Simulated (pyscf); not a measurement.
A first-order saddle from PySCF, ωB97X-D3(BJ)/def2-SVP:

```xyz
12

C     -2.6573     0.1629    -0.2235
O     -1.4044     0.8040    -0.2460
Si     0.0319     0.0639     0.1884
H     -3.4359     0.9068     0.0110
H     -2.8921    -0.2798    -1.2076
H     -2.7020    -0.6432     0.5326
H      0.7599     1.6109    -0.1279
H      0.9084    -0.5702    -0.8326
H     -0.5241    -1.1121     0.9625
O      1.0327     0.6050     1.6965
H      1.0465     1.4683     0.9362
H      0.5498     0.7183     2.5294
```

Surface: singlet, charge 0. Lowest wavenumbers (cm⁻¹): 1344i, 87, 104, 153, 289.

### Question
Which two sides does it connect, and which bonds change?

### Answer
H₃C–O–SiH₃ (SMILES CO[SiH3]) + H₂O (SMILES O) ⇌ H₃C–O–SiH₂–OH (SMILES CO[SiH2]O) + H₂ (SMILES [H][H]), a four-centre exchange read from left to right: H–Si, H–O broken and O–Si, H–H formed. At ωB97M-D3(BJ)/def2-TZVP it lies +32.5 kcal/mol from the left side and +54.0 kcal/mol from the right (each side as separated species at their lowest minima found). H₃C–O–SiH₃ lies 23.7 kcal/mol over its isomer H₃C–SiH₂–OH, and others may lie lower still (electronic energy, ωB97M-D3(BJ)). This is the saddle that the search found; another between the same sides may lie lower.
